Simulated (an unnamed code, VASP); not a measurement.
# TiAl3N4 (random alloy of the rock-salt TiN-AlN line, x = 0.75): VASP beside the unnamed code

Wanted: the spread between two codes on one cell, functional and k mesh. Of the first pair: The structure shown is the start of the unnamed-code relaxation below; VASP solves that cell, so the two are compared at the walk's first step.

Program: the unnamed code. Level of theory: plane waves, with VASP 6.6.1 beside it; PBE. Results are calculated unless marked as measured.

## 1. Set-up

The cell holds 64 atoms: 8 Ti, 32 N and 24 Al. Cell: a = 8.230 Å, b = 8.230 Å, c = 8.230 Å, α = 90.0°, β = 90.0°, γ = 90.0°. It derives from TiN (rock-salt TiN-AlN), repeated 2×2×2. Rock-salt TiN-AlN: 64 atoms, 24 of 32 Ti sites given to Al at random, cell and internal coordinates interpolated linearly between the end members (Vegard's rule); (so at first; earlier steps may have moved the atoms), displaced by a Gaussian of 0.02 A. Lattice constants are starting values near those of PBE.

Coordinates:

```xyz
64
Lattice="8.2300 0.0000 0.0000 0.0000 8.2300 0.0000 0.0000 0.0000 8.2300" Properties=species:S:1:pos:R:3 pbc="T T T"
Ti    0.0325    8.2177    8.2195
Ti    2.0583    2.0692    8.2080
Ti    0.0180    8.2163    4.1125
Ti    2.0351    0.0047    6.2057
Ti    8.2258    6.1843    2.0743
Ti    2.0614    4.1174    6.1591
Ti    4.1256    4.1177    0.0016
Ti    4.1088    6.1238    2.0782
N     2.0360    0.0173    8.1840
N     2.0525    2.0867    2.0163
N     8.2080    8.2265    2.0400
N     0.0229    2.0755    0.0100
N     2.0388    8.2247    4.1256
N     2.0406    2.0441    6.1723
N     0.0148    8.2261    6.1547
N     8.2172    2.0613    4.1570
N     2.0504    4.0921    8.2230
N     2.0761    6.1782    2.0752
N     8.2241    4.1248    2.0560
N     8.2021    6.1436    8.2199
N     2.0171    4.1089    4.1315
N     2.0535    6.1762    6.1807
N     0.0076    4.1175    6.1950
N     8.2172    6.1810    4.1166
N     6.1865    8.2210    0.0245
N     6.1759    2.0723    2.0384
N     4.1213    0.0170    2.0403
N     4.0827    2.0800    0.0081
N     6.2118    8.1928    4.1397
N     6.1898    2.0539    6.1604
N     4.1025    0.0105    6.1496
N     4.1129    2.0749    4.1300
N     6.1848    4.1196    0.0137
N     6.2162    6.1813    2.0555
N     4.0925    4.1046    2.0376
N     4.1115    6.1923    0.0043
N     6.1905    4.1655    4.1101
N     6.1667    6.1861    6.1661
N     4.1408    4.1128    6.1602
N     4.1135    6.1957    4.1224
Al    0.0349    2.0423    2.0639
Al    2.0511    8.2223    2.0802
Al    8.2162    2.0496    6.1588
Al    2.0425    2.0913    4.1160
Al    0.0024    4.1273    0.0060
Al    2.0424    4.1400    2.0678
Al    2.0801    6.2029    0.0437
Al    0.0032    4.1325    4.1213
Al    0.0046    6.1877    6.1681
Al    2.0814    6.1762    4.1075
Al    4.1081    0.0009    8.2176
Al    4.1231    2.0694    2.0356
Al    6.1672    0.0007    2.0300
Al    6.1795    2.0312    8.2293
Al    4.1145    8.2145    4.1405
Al    4.1476    2.0642    6.1486
Al    6.1479    0.0110    6.1884
Al    6.1885    2.0584    4.1113
Al    6.1698    4.1126    2.0578
Al    6.1774    6.1666    0.0099
Al    4.1588    4.0771    4.1021
Al    4.1159    6.1680    6.1992
Al    6.1471    4.1213    6.1825
Al    6.1838    6.1774    4.1206
```

## 2. The unnamed code: relaxation, PBE

The unnamed code runs on its default PAW (the set named soft_2) files.

The two programs are compared at the cell with which this relaxation starts, whose forces are those of its first step.

Input file input.yaml:

```yaml
crystal:
  lattice:
    - [8.23, 0.0, 0.0]
    - [0.0, 8.23, 0.0]
    - [0.0, 0.0, 8.23]
  atoms:
    - { symbol: Ti, position: [0.00395, 0.99851, 0.99872] }
    - { symbol: "N", position: [0.24739, 0.0021, 0.99441] }
    - { symbol: Al, position: [0.00424, 0.24815, 0.25078] }
    - { symbol: "N", position: [0.24939, 0.25355, 0.24499] }
    - { symbol: Al, position: [0.24922, 0.99907, 0.25276] }
    - { symbol: "N", position: [0.99733, 0.99958, 0.24787] }
    - { symbol: Ti, position: [0.2501, 0.25142, 0.99733] }
    - { symbol: "N", position: [0.00278, 0.25219, 0.00122] }
    - { symbol: Ti, position: [0.00219, 0.99834, 0.4997] }
    - { symbol: "N", position: [0.24773, 0.99935, 0.50129] }
    - { symbol: Al, position: [0.99832, 0.24904, 0.74833] }
    - { symbol: "N", position: [0.24795, 0.24837, 0.74997] }
    - { symbol: Ti, position: [0.24728, 0.00057, 0.75403] }
    - { symbol: "N", position: [0.0018, 0.99953, 0.74784] }
    - { symbol: Al, position: [0.24818, 0.25411, 0.50012] }
    - { symbol: "N", position: [0.99845, 0.25046, 0.5051] }
    - { symbol: Al, position: [0.00029, 0.5015, 0.00073] }
    - { symbol: "N", position: [0.24914, 0.49722, 0.99915] }
    - { symbol: Ti, position: [0.99949, 0.75143, 0.25204] }
    - { symbol: "N", position: [0.25226, 0.75069, 0.25215] }
    - { symbol: Al, position: [0.24817, 0.50304, 0.25125] }
    - { symbol: "N", position: [0.99928, 0.50119, 0.24982] }
    - { symbol: Al, position: [0.25275, 0.75369, 0.00531] }
    - { symbol: "N", position: [0.99661, 0.74649, 0.99877] }
    - { symbol: Al, position: [0.00039, 0.50213, 0.50077] }
    - { symbol: "N", position: [0.24509, 0.49926, 0.50201] }
    - { symbol: Al, position: [0.00056, 0.75185, 0.74946] }
    - { symbol: "N", position: [0.24951, 0.75045, 0.751] }
    - { symbol: Ti, position: [0.25048, 0.50029, 0.74837] }
    - { symbol: "N", position: [0.00092, 0.5003, 0.75274] }
    - { symbol: Al, position: [0.25291, 0.75045, 0.49909] }
    - { symbol: "N", position: [0.99845, 0.75103, 0.50019] }
    - { symbol: Al, position: [0.49916, 0.00011, 0.99849] }
    - { symbol: "N", position: [0.7517, 0.99891, 0.00298] }
    - { symbol: Al, position: [0.50098, 0.25144, 0.24734] }
    - { symbol: "N", position: [0.75041, 0.2518, 0.24768] }
    - { symbol: Al, position: [0.74935, 8.0e-05, 0.24666] }
    - { symbol: "N", position: [0.50077, 0.00206, 0.24791] }
    - { symbol: Al, position: [0.75085, 0.24681, 0.99991] }
    - { symbol: "N", position: [0.49607, 0.25273, 0.00099] }
    - { symbol: Al, position: [0.49994, 0.99812, 0.5031] }
    - { symbol: "N", position: [0.75478, 0.99548, 0.503] }
    - { symbol: Al, position: [0.50396, 0.25082, 0.74709] }
    - { symbol: "N", position: [0.7521, 0.24956, 0.74853] }
    - { symbol: Al, position: [0.74701, 0.00134, 0.75193] }
    - { symbol: "N", position: [0.49848, 0.00127, 0.74722] }
    - { symbol: Al, position: [0.75195, 0.25011, 0.49955] }
    - { symbol: "N", position: [0.49975, 0.25211, 0.50182] }
    - { symbol: Ti, position: [0.50129, 0.50033, 0.00019] }
    - { symbol: "N", position: [0.7515, 0.50056, 0.00166] }
    - { symbol: Ti, position: [0.49925, 0.74408, 0.25252] }
    - { symbol: "N", position: [0.75531, 0.75107, 0.24976] }
    - { symbol: Al, position: [0.74967, 0.49971, 0.25004] }
    - { symbol: "N", position: [0.49727, 0.49874, 0.24758] }
    - { symbol: Al, position: [0.7506, 0.74928, 0.0012] }
    - { symbol: "N", position: [0.49958, 0.7524, 0.00052] }
    - { symbol: Al, position: [0.50532, 0.49539, 0.49843] }
    - { symbol: "N", position: [0.75219, 0.50614, 0.4994] }
    - { symbol: Al, position: [0.50011, 0.74945, 0.75324] }
    - { symbol: "N", position: [0.7493, 0.75165, 0.74922] }
    - { symbol: Al, position: [0.74691, 0.50076, 0.75122] }
    - { symbol: "N", position: [0.50314, 0.49973, 0.7485] }
    - { symbol: Al, position: [0.75137, 0.75059, 0.50068] }
    - { symbol: "N", position: [0.49982, 0.75282, 0.5009] }
kpoints:
  mp_grid: { grid: [2, 2, 2] }
hamiltonian:
  xc: pbe
scf:
  occupations: { method: fermi_dirac, width: 0.025 }
output:
  forces: true
relax:
  f_tol: 0.05
  max_steps: 150
  cell: {}
```

Run with:

```bash
$ dft run input.yaml --threads 4 --pin off --max-ram 8192MiB --backend cpu --events-out ev --progress --plain --runs-dir out
```

Numbers of over 12 decimals in the logs are rounded to 6 here.

Output:

```text
Engine: dft, aarch64-unknown-linux-gnu
Pseudopotentials: kind: paw
Pseudopotential: Ti, paw, valence charge 12, recommended cutoff 420 eV (normal), Ti.paw
Pseudopotential: N, paw, valence charge 5, recommended cutoff 420 eV (normal), N.paw
Pseudopotential: Al, paw, valence charge 3, recommended cutoff 420 eV (normal), Al.paw
Functional definition: PBE
  parameter kappa = 0.804
  parameter beta = 0.066725
  exchange = pbe_x(kappa = kappa, mu = beta*pi^2/3)
  correlation = pbe_c(beta = beta)
Crystal: 64 atoms, lattice volume = 557.442 Å³
Basis set: ecut = 420 eV, 11019 PW (Γ), exchange–correlation on 120×120×120 points (8 copies of the dense FFT grid, shifted against one another)
Bands: 228, of which v1, the nominal top of the filled ones, is band 164 counted from 1 (163 counted from 0)
Symmetry: 1 space group operations
Space group: P1 (ITA 1), of the structure as read, at distance tolerance 8.2e-5 Å
k-points: 8
Non-local potential: Ti, projectors of the file, l = 0: 3, l = 1: 2, l = 2: 3, l = 3: 1
Non-local potential: N, projectors of the file, l = 0: 2, l = 1: 2, l = 2: 1
Non-local potential: Al, projectors of the file, l = 0: 2, l = 1: 2, l = 2: 1
PAW form: soft (Blöchl's): semilocal exchange-correlation on the pseudo side does not see the compensation charge
PAW one-centre angular grid: Ti, 590 points (default); XC on 64 Gauss nodes
PAW one-centre angular grid: N, 110 points (default); XC on 64 Gauss nodes
PAW one-centre angular grid: Al, 110 points (default); XC on 64 Gauss nodes
Initial density: superposition of atomic densities (neutral atoms: chi_scale 0, normalization atom), corrected by the library's trained network
Initial wavefunctions: pseudopotential atomic-orbital guess
Functional: x = pbe(κ = 0.804, μ = 0.219515), c = pbe(β = 0.066725)
SCF iter   1: F=—  HF=-45260.488929 eV  |F-HF|=—  |Δ(HF+E_count)|=         —  Δρ=8.82e-3  dr2=1.10e0  ethr=1.77e-3  ⟨swp⟩=6.5  Hψ=7919  notcnv=0  defer=269
preconditioner: auto → Kerker (q_TF=auto, 2.497 Å⁻¹)  [metal: Δε(μ)=0.007 eV  Ē_g=11.746 eV  σ=0.025 eV  W_gap=0.07  n_scr=146 (ndim 8)  ℏωp=25.6 eV  f_vac=0.000  D(μ)=24.87/eV (n_scr^D=202)]
SCF iter   2: F=—  HF=-45260.446572 eV  |F-HF|=—  |Δ(HF+E_count)|=   4.24e-2  Δρ=4.33e-3  dr2=3.15e-1  ethr=3.37e-4  ⟨swp⟩=1.9  Hψ=2148  notcnv=0  defer=411
SCF iter   3: F=—  HF=-45260.430607 eV  |F-HF|=—  |Δ(HF+E_count)|=   1.60e-2  Δρ=8.48e-4  dr2=1.33e-2  ethr=9.60e-5  ⟨swp⟩=2.0  Hψ=1523  notcnv=0  defer=415
SCF iter   4: F=—  HF=-45260.428906 eV  |F-HF|=—  |Δ(HF+E_count)|=   1.70e-3  Δρ=4.07e-4  dr2=2.49e-3  ethr=4.07e-6  ⟨swp⟩=2.0  Hψ=1949  notcnv=0  defer=415
SCF iter   5: F=—  HF=-45260.428534 eV  |F-HF|=—  |Δ(HF+E_count)|=   3.72e-4  Δρ=1.27e-4  dr2=3.17e-4  ethr=7.60e-7  ⟨swp⟩=2.0  Hψ=1897  notcnv=0  defer=415
SCF iter   6: F=—  HF=-45260.428467 eV  |F-HF|=—  |Δ(HF+E_count)|=   6.63e-5  Δρ=4.53e-5  dr2=4.33e-5  ethr=9.66e-8  ⟨swp⟩=2.0  Hψ=2058  notcnv=0  defer=415
SCF iter   7: F=—  HF=-45260.436740 eV  |F-HF|=—  |Δ(HF+E_count)|=   8.27e-3  Δρ=2.28e-5  dr2=7.32e-6  ethr=1.32e-8  ⟨swp⟩=2.1  Hψ=3117  notcnv=0  defer=415
SCF iter   8: F=—  HF=-45260.436739 eV  |F-HF|=—  |Δ(HF+E_count)|=   1.05e-6  Δρ=8.46e-6  dr2=1.50e-6  ethr=2.23e-9  ⟨swp⟩=2.0  Hψ=2105  notcnv=0  defer=415
SCF iter   9: F=—  HF=-45260.436738 eV  |F-HF|=—  |Δ(HF+E_count)|=   3.20e-7  Δρ=3.83e-6  dr2=2.95e-7  ethr=4.57e-10  ⟨swp⟩=2.0  Hψ=1961  notcnv=0  defer=415
SCF iter  10: F=-45260.436738 eV  HF=-45260.436738 eV  |F-HF|=4.50e-8  |Δ(HF+E_count)|=   5.31e-8  Δρ=1.62e-6  dr2=5.07e-8  ethr=3.05e-11  ⟨swp⟩=3.9  Hψ=4707  notcnv=0
SCF 1 converged in 10 iterations: F = -45260.436738 eV  dr2 = 5.07e-8
  greatest PAW one-centre occupation: 0.999 electrons in one spin orbital (limit 2), on the Ti atom at site 8 (counted from 0), in its partial waves of l = 0
relax step   1: F+E_penalty+E_count = -45260.43673821 eV  Δ(F+E_penalty+E_count) = +0.000e0 eV  max|allowed force component| = 2.972e0 eV/Å  Δτ_max = 0.0000 Å  P = +4.909 GPa  Ω = 557.442 Å³  (10 SCF iters, dr2 threshold 1.00e-7 eV, accepted)
Crystal: 64 atoms, lattice volume = 562.735 Å³
Basis set: ecut = 420 eV, 11051 PW (Γ), exchange–correlation on 120×120×120 points (8 copies of the dense FFT grid, shifted against one another)
Initial density: handed on by an earlier stage of this run
Initial wavefunctions: those handed on with the density
iter 1 solved again at ethr=1.34e-3 eV; its pass at ethr=3.10e-3 eV (dr2=4.39e0 eV) is discarded
SCF iter   1: F=—  HF=-45263.371375 eV  |F-HF|=—  |Δ(HF+E_count)|=         —  Δρ=1.72e-2  dr2=4.43e0  ethr=1.34e-3  ⟨swp⟩=6.4  Hψ=8030  notcnv=0  defer=2
preconditioner: auto → Kerker (q_TF=auto, 2.494 Å⁻¹)  [metal: Δε(μ)=0.036 eV  Ē_g=11.636 eV  σ=0.025 eV  W_gap=0.33  n_scr=146 (ndim 8)  ℏωp=25.4 eV  f_vac=0.000  D(μ)=11.85/eV (n_scr^D=80)]
[...]
atom  12  N     -0.00005445     0.00115952     0.00049799
  atom  13  Ti    -0.00173421     0.00024507    -0.00081671
  atom  14  N      0.00023536    -0.00075445     0.00221191
  atom  15  Al     0.00025539    -0.00072493    -0.00079925
  atom  16  N      0.00057677     0.00000319     0.00017080
  atom  17  Al    -0.00039743    -0.00053543    -0.00029236
  atom  18  N     -0.00193845     0.00097062    -0.00033844
  atom  19  Ti    -0.00164617     0.00298808     0.00089804
  atom  20  N     -0.00048339     0.00106874    -0.00056779
  atom  21  Al    -0.00063167    -0.00042389     0.00041299
  atom  22  N      0.00021271     0.00077331     0.00007807
  atom  23  Al     0.00070246    -0.00017911    -0.00068644
  atom  24  N     -0.00018625    -0.00083331     0.00056024
  atom  25  Al     0.00014555    -0.00027067    -0.00021905
  atom  26  N     -0.00079156    -0.00008623     0.00008311
  atom  27  Al     0.00040775    -0.00035384     0.00046993
  atom  28  N     -0.00061614     0.00071438    -0.00048242
  atom  29  Ti    -0.00006513    -0.00043765     0.00017857
  atom  30  N      0.00102215    -0.00015695     0.00128359
  atom  31  Al     0.00020012     0.00057822     0.00041985
  atom  32  N     -0.00011759    -0.00021582    -0.00010252
  atom  33  Al     0.00005086    -0.00049027    -0.00043296
  atom  34  N      0.00004301     0.00111118    -0.00004001
  atom  35  Al     0.00000000    -0.00102147     0.00015487
[...]
atom  57  Al    -0.00068796     0.00008790     0.00004315
  atom  58  N      0.00053169    -0.00007866     0.00022036
  atom  59  Al    -0.00018133    -0.00021360     0.00057930
  atom  60  N      0.00078849    -0.00025166    -0.00042314
  atom  61  Al    -0.00027211    -0.00047217     0.00021359
  atom  62  N     -0.00044039     0.00017735     0.00057058
  atom  63  Al    -0.00028704    -0.00001034    -0.00011623
  atom  64  N      0.00003762    -0.00007221    -0.00042599
  max |Σ_I F_I| component: 2.96e-5 eV/Å
--- Stress (GPa, compression-positive) ---
        0.022294      -0.006201      -0.000978
       -0.006200       0.013054      -0.000657
       -0.000978      -0.000657       0.019199
  P = ⅓ Tr σ = 0.0182 GPa (0.182 kbar)
--- Relaxed structure (10 steps of the walk, 9 accepted, 2 SCFs on fresh bases) ---
  F+E_penalty+E_count = -45263.90984940 eV   max|allowed force component| = 2.988e-3 eV/Å   (the final SCF, on the basis selected at the relaxed cell)
  cell:  # Å, volume = 564.2737 Å³
    - [8.275601, -0.021982, -0.00713955]
    - [-0.021982, 8.263156, -0.0030196]
    - [-0.00713955, -0.0030196, 8.251782]
  atoms:
    - { symbol: Ti, position: [0.012003, 1.007139, 0.994458] }
    - { symbol: N, position: [0.262639, -0.010208, 1.012746] }
    - { symbol: Al, position: [-0.000431081, 0.252383, 0.251441] }
    - { symbol: N, position: [0.250418, 0.250410, 0.256831] }
    - { symbol: Al, position: [0.255742, 1.005123, 0.251089] }
    - { symbol: N, position: [0.999338, 1.010563, 0.250772] }
    - { symbol: Ti, position: [0.251558, 0.252311, 0.988447] }
    - { symbol: N, position: [-0.00898077, 0.259731, -0.00239041] }
    - { symbol: Ti, position: [0.00656528, 0.997646, 0.504987] }
    - { symbol: N, position: [0.257949, 0.997266, 0.492071] }
    - { symbol: Al, position: [0.992353, 0.256038, 0.748313] }
    - { symbol: N, position: [0.249935, 0.249516, 0.736099] }
    - { symbol: Ti, position: [0.241841, 0.00806158, 0.756875] }
    - { symbol: N, position: [-0.011670, 1.003657, 0.749162] }
    - { symbol: Al, position: [0.251877, 0.253651, 0.497056] }
    - { symbol: N, position: [0.998942, 0.256478, 0.501727] }
    - { symbol: Al, position: [-0.00365468, 0.500821, 0.00205298] }
    - { symbol: N, position: [0.238600, 0.513195, 1.014799] }
    - { symbol: Ti, position: [1.001894, 0.759540, 0.248908] }
    - { symbol: N, position: [0.250306, 0.751421, 0.253295] }
    - { symbol: Al, position: [0.245528, 0.497023, 0.253108] }
    - { symbol: N, position: [0.997692, 0.495620, 0.252829] }
    - { symbol: Al, position: [0.249869, 0.751044, -0.00206046] }
    - { symbol: N, position: [0.998193, 0.745902, 0.993159] }
    - { symbol: Al, position: [-0.000574286, 0.500009, 0.500514] }
    - { symbol: N, position: [0.250179, 0.502278, 0.493650] }
    - { symbol: Al, position: [-0.00117519, 0.744105, 0.751072] }
    - { symbol: N, position: [0.249682, 0.750005, 0.749705] }
    - { symbol: Ti, position: [0.255072, 0.491114, 0.762253] }
    - { symbol: N, position: [-0.00724274, 0.499313, 0.749264] }
    - { symbol: Al, position: [0.253599, 0.746490, 0.504873] }
    - { symbol: N, position: [0.999943, 0.744195, 0.507289] }
    - { symbol: Al, position: [0.502931, 0.000517426, 0.998779] }
    - { symbol: N, position: [0.745009, 0.997804, 0.00251752] }
    - { symbol: Al, position: [0.501088, 0.248598, 0.252630] }
    - { symbol: N, position: [0.750038, 0.250679, 0.250865] }
    - { symbol: Al, position: [0.748085, 0.00344149, 0.248926] }
    - { symbol: N, position: [0.502858, 0.00438913, 0.251995] }
    - { symbol: Al, position: [0.750413, 0.250088, 1.000382] }
    - { symbol: N, position: [0.509588, 0.241541, -0.00203711] }
    - { symbol: Al, position: [0.501144, 0.999963, 0.501107] }
    - { symbol: N, position: [0.744950, 0.999222, 0.497217] }
    - { symbol: Al, position: [0.506914, 0.246118, 0.746218] }
    - { symbol: N, position: [0.749723, 0.250313, 0.747960] }
    - { symbol: Al, position: [0.748326, -0.000361871, 0.751231] }
    - { symbol: N, position: [0.507814, 0.00041135, 0.748343] }
    - { symbol: Al, position: [0.749864, 0.250624, 0.498647] }
    - { symbol: N, position: [0.501496, 0.249650, 0.500776] }
    - { symbol: Ti, position: [0.487672, 0.491135, -0.00401594] }
    - { symbol: N, position: [0.753556, 0.502792, 0.00187156] }
    - { symbol: Ti, position: [0.498310, 0.745276, 0.245470] }
    - { symbol: N, position: [0.750100, 0.750717, 0.250231] }
    - { symbol: Al, position: [0.752082, 0.498038, 0.249559] }
    - { symbol: N, position: [0.500898, 0.493321, 0.256287] }
    - { symbol: Al, position: [0.750278, 0.750552, -0.00304924] }
    - { symbol: N, position: [0.501910, 0.753425, -0.00689137] }
    - { symbol: Al, position: [0.501073, 0.498405, 0.500591] }
    - { symbol: N, position: [0.750003, 0.501100, 0.498048] }
    - { symbol: Al, position: [0.500919, 0.753060, 0.749273] }
    - { symbol: N, position: [0.750438, 0.750258, 0.748941] }
    - { symbol: Al, position: [0.749868, 0.500783, 0.750728] }
    - { symbol: N, position: [0.508348, 0.498723, 0.741979] }
    - { symbol: Al, position: [0.747941, 0.749254, 0.502330] }
    - { symbol: N, position: [0.500868, 0.749123, 0.505267] }
```

Elapsed: 4.5 min, on 4 threads of Arm Neoverse V1, shared host; peak memory 3.2 GiB.

(Part 1 of 2 ends here.)

[Lines on the potential files, build, host, timing and source positions are cut from VASP's logs without a mark.]

[Logs are printed without paths, hosts, clocks, repeated set-up lines and the standing remarks that a program may print on its own settings, such as how far it seeks lower states.]

[Hosts, paths, dates, database ids (printed as entryN), source tags and the programs' standing remarks are cut or masked in the printed files.]

[VASP runs that did not converge can be left out without a line of their own.]
